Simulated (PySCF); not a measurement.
Gas-phase reaction: 2 SnBr2 + 4 F + SnH4 ⇌ SnBr4 + 2 SnH2F2

Computed with PySCF and rigid-rotor harmonic-oscillator thermochemistry at 1 bar. † marks an energy on the PBE0/def2-TZVP geometry and frequencies; other levels use their own. MP2 freezes the core. Open shells (unrestricted): F (multiplicity 2); the rest are closed-shell singlets. Spin-orbit splitting is ignored; it lowers the true energy and changes the entropy of F. Sn: scalar-relativistic def2 core potential, no spin-orbit coupling. Br: all electrons, no relativistic terms. SnH2F2: computed as isolated molecules; such fragments, hydroxides, amides, oligomers or adducts are transient or little studied in the gas. MP2 isn't extrapolated to the basis-set limit.

```
level               ΔH°(298 K), kJ
------------------  --------------
M06-2X/def2-TZVP†            -1551
MP2/def2-TZVPP†         (withheld)
PBE/def2-TZVP†          (withheld)
PBE0/def2-QZVP†              -1461
PBE0/def2-TZVP               -1444
r2SCAN/def2-TZVP†            -1498
ωB97M-V/def2-TZVP†      (withheld)
ωB97X-V/def2-TZVP†      (withheld)
```

Question: Fill in the missing entries.

Answer: 
- MP2/def2-TZVPP†, ΔH°(298 K), kJ: -1570
- PBE/def2-TZVP†, ΔH°(298 K), kJ: -1519
- ωB97M-V/def2-TZVP†, ΔH°(298 K), kJ: -1500
- ωB97X-V/def2-TZVP†, ΔH°(298 K), kJ: -1522
